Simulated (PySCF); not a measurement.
Gas-phase reaction: Ge2O2 + 2 GeCl4 = 4 GeCl2 + O2

Energies from PySCF, thermal terms from the rigid-rotor harmonic-oscillator model, ideal gas at 1 bar. † marks an energy on the PBE0/def2-TZVP geometry and frequencies; other levels use their own. MP2 and CCSD(T) freeze the core. 6-31G* has spherical d functions here. Open shells (unrestricted): O2 (multiplicity 3); the rest are closed-shell singlets. B3LYP is the form with VWN-RPA correlation. Ge: all electrons, no relativistic terms. Ge2O2: computed as isolated molecules; such fragments, hydroxides, amides, oligomers or adducts are transient or little studied in the gas. MP2 isn't extrapolated to the basis-set limit. CCSD(T) isn't extrapolated to the basis-set limit.

| level | ΔH°(298 K), kJ |
|---|---|
| B3LYP/6-31G* | 435 |
| B3LYP/def2-TZVP† | ___ |
| CCSD(T)/def2-SVP† | 606 |
| MP2/def2-SVP† | 683 |
| PBE0/def2-QZVP† | 554 |
| PBE0/def2-SVP† | ___ |
| r2SCAN/def2-TZVP† | ___ |
| ωB97M-V/def2-TZVP† | ___ |
| ωB97X-V/def2-TZVP† | 617 |

What belongs in the gaps?


- B3LYP/def2-TZVP†, ΔH°(298 K), kJ: 482
- PBE0/def2-SVP†, ΔH°(298 K), kJ: 533
- r2SCAN/def2-TZVP†, ΔH°(298 K), kJ: 577
- ωB97M-V/def2-TZVP†, ΔH°(298 K), kJ: 596
